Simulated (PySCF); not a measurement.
Gas-phase reaction: InH2Cl + HCl = InH3 + Cl2

Method: PySCF energies plus ideal-gas RRHO corrections (1 bar). † marks an energy on the PBE0/def2-TZVP geometry and frequencies. MP2 freezes the core. All species are closed-shell singlets. B3LYP is the form with VWN-RPA correlation. In: scalar-relativistic def2 core potential, no spin-orbit coupling. InH2Cl, InH3: computed as isolated molecules; such fragments, hydroxides, amides, oligomers or adducts are transient or little studied in the gas. MP2 isn't extrapolated to the basis-set limit; its ΔH°(298 K) is 332.6 kJ in def2-SVP and 318.9 kJ in def2-TZVPP. The harmonic model lacks anharmonicity and excited electronic states, which grow with temperature; levels with a mode under 35 cm⁻¹ are left out.

ΔH° and ΔS° at 298 K: B3LYP/def2-TZVP† 290 kJ, -11 J/K; M06-2X/def2-TZVP† 307 kJ, -11 J/K; MP2/def2-TZVPP† 319 kJ, -11 J/K; LDA/def2-TZVP† 281 kJ, -11 J/K; ωB97M-V/def2-TZVP† 294 kJ, -11 J/K.

With the heat capacities included, give log10 K (1 bar) at 500, 1200, 1400, 1800, 2500 K from B3LYP/def2-TZVP†, M06-2X/def2-TZVP†, MP2/def2-TZVPP†, LDA/def2-TZVP†, ωB97M-V/def2-TZVP†.


```csv
T (K),B3LYP/def2-TZVP†,M06-2X/def2-TZVP†,MP2/def2-TZVPP†,LDA/def2-TZVP†,ωB97M-V/def2-TZVP†
500,-30.9,-32.7,-33.9,-29.9,-31.3
1200,-13.2,-14.0,-14.5,-12.8,-13.4
1400,-11.4,-12.1,-12.5,-11.1,-11.6
1800,-9.0,-9.5,-9.9,-8.8,-9.1
2500,-6.6,-7.0,-7.3,-6.5,-6.7
```
